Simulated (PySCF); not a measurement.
All values below come from CAM-B3LYP-D3(BJ)/def2-TZVP (PySCF). Gas-phase values, no solvent. One relaxed conformer stands for a flexible species; it need not be the lowest. Excitations are Tamm–Dancoff values on a coarser integration grid. The basis has no diffuse functions, so Rydberg states are missing or too high.

Reference species (SMILES): `CC(=O)CC#N` (neutral, multiplicity 1).

```yaml
T1 excitation (TDA): 4.00 eV
S1–T1 gap (TDA): 0.60 eV
S1 oscillator strength: 0.000
HOMO–LUMO gap: 9.56 eV
```

Changed species: `C(CC(=C)O)#N`.

Problem. What does the change do to the T1 excitation (TDA), S1–T1 gap (TDA), S1 oscillator strength and HOMO–LUMO gap?

Solution. the T1 excitation (TDA) increases by 0.39 eV, to 4.39 eV; the S1–T1 gap (TDA) rises by 1.51 eV, to 2.11 eV; the S1 oscillator strength stays essentially unchanged; the HOMO–LUMO gap goes up by 0.31 eV, to 9.87 eV.
